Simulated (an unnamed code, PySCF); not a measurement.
Molecule: C₂H₂ClF₃, net charge 0, singlet state. 
Geometry from a B3LYP-D3(BJ)/def2-TZVP (unnamed code) optimisation:
SMILES: FC(F)(CCl)F
```xyz
8

C     -0.7468    -0.5363    -0.3693
C      0.7252    -0.2391    -0.1612
F      1.0808     0.9542    -0.6575
F      1.4501    -1.1814    -0.8035
F      1.0751    -0.2701     1.1323
Cl    -1.7884     0.6567     0.4435
H     -0.9630    -1.5209     0.0362
H     -0.9583    -0.5146    -1.4348
```


Property: enthalpy of formation at 298 K (from the atomisation energy, B3LYP-D3(BJ)/def2-TZVP harmonic zero-point and thermal terms from the unnamed code, and the atoms' enthalpies of formation in the G2/97 table; no spin-orbit terms, and no core term in the frozen-core levels), in kcal/mol. Correlated levels leave the core frozen unless marked. Open shells are spin-unrestricted. Spin-orbit coupling is left out. Non-relativistic. The coupled-cluster limit lacks core correlation, which all-electron functionals hold. CBS(X,Y): correlation extrapolated as X^-3; Hartree-Fock from the larger set. The bracket is a focal-point correction in the basis named.

| level | program | enthalpy of formation at 298 K (kcal/mol) |
|---|---|---|
| HF/STO-3G | unnamed code | 21.6 |
| HF/def2-TZVPD | PySCF | 45.3 |
| BLYP-D4/def2-TZVPD | unnamed code + dftd4 | -179.7 |
| r2SCAN/def2-TZVPD | unnamed code | -185.6 |
| PBE0/def2-SVP | unnamed code | -196.8 |
| r2SCAN0/def2-TZVPD | unnamed code | -164.3 |
| HSE06-D4/def2-TZVPD | unnamed code + dftd4 | -187.3 |
| SCS-MP2/6-31G* | unnamed code | -138.9 |
| SCS-MP2/cc-pV(D+d)Z | unnamed code | -126.9 |
| RI-MP2/CBS(aug-cc-pV(T+d)Z,aug-cc-pV(Q+d)Z)+[CCSD(T)-MP2]/aug-cc-pV(T+d)Z | unnamed code | -182.1 |
